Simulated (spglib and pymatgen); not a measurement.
YP5 in P2₁/m

Space group P2₁/m (No. 11); a = 4.969 Å, b = 9.405 Å, c = 5.359 Å, α = γ = 90.00°, β = 102.27°

```json
[
 {"atom": "Y", "site": "2e", "symmetry": "m", "x": "0.0033", "y": "0.7500", "z": "0.3474"},
 {"atom": "P", "site": "2e", "symmetry": "m", "x": "0.7188", "y": "0.2500", "z": "0.1064"},
 {"atom": "P", "site": "4f", "symmetry": "1", "x": "0.3857", "y": "0.0920", "z": "0.0458"},
 {"atom": "P", "site": "4f", "symmetry": "1", "x": "0.2889", "y": "0.0289", "z": "0.4028"}
]
```

Q: Do the factor-group analysis of the Γ-point phonons.

A: Point group 2/m, 12 atoms in the primitive cell, 36 modes. Γ = 10Ag + 8Bg + 8Au + 10Bu. Acoustic: Au + 2Bu. IR active: 7Au + 8Bu. Raman active: 10Ag + 8Bg. Silent: none. (Labels as in phonopy's character tables, standard setting.)

Q: Which tensor components does the point group allow?

A: 
- Point group: 2/m
- Centre of inversion: yes
- Chiral (Sohncke) group: no
- Spontaneous polarisation: forbidden
- Dielectric tensor: 4 independent; non-zero ε11, ε22, ε33, ε13
- Piezoelectric tensor: all zero
- Elastic tensor: 13 independent; non-zero C11, C12, C13, C15, C22, C23, C25, C33, C35, C44, C46, C55, C66

(Cartesian frame: b along y, a along x; Voigt indices.)

Coordinates from mp-9854 of the Materials Project (computed, not measured). (spglib and pymatgen; tolerance 0.01 Å.)
